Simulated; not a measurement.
**What each level gives and costs: HfO₂ (P2_12_12, 12 atoms in the cell)**

Cell: a = 5.0072 Å, b = 5.0905 Å, c = 4.8205 Å, α = 90.00°, β = 90.00°, γ = 90.00°.

Program: an electronic-structure code, default PAW files made with PBE; each row names its functional.

Base settings: basis.ecutwfc = 30.9 Ry; kpoints.mp_grid.grid = 2 2 3; hamiltonian.xc = pbe0; hamiltonian.pseudopotentials = {kind: paw} (the program's default PAW files); scf.occupations.method = fixed.

Differences are taken from PBE0, a reference of convenience: it is no measurement, and no ranking of the functionals follows.

Core times come from one kind of shared machine and are given to one figure; runs under 30 s give none.

The starting cell comes from a database of computed structures (which also holds hypothetical and non-ambient phases and stackings), without a prior relaxation at this level. Its lattice was rescaled by a random factor within 2.5 % of one. Spin-orbit coupling is off. In the base run, with a pressure of about 18 GPa the cell is away from its equilibrium volume at this level. The program's pressure includes its estimate of the finite-basis (Pulay) stress.

```csv
level,gap on the mesh less reference (eV),pressure less reference (GPa),largest difference in the force on any atom (eV/Å),core time / reference (rough)
PBEsol,-2.577,-3.09,0.102,–
HSE06,-0.773,-0.19,0.011,1
PBE0,0.000,0.00,0.000,1
```

PBEsol ran in under 30 s, against roughly 200 s for PBE0.

Keys are those of the program.
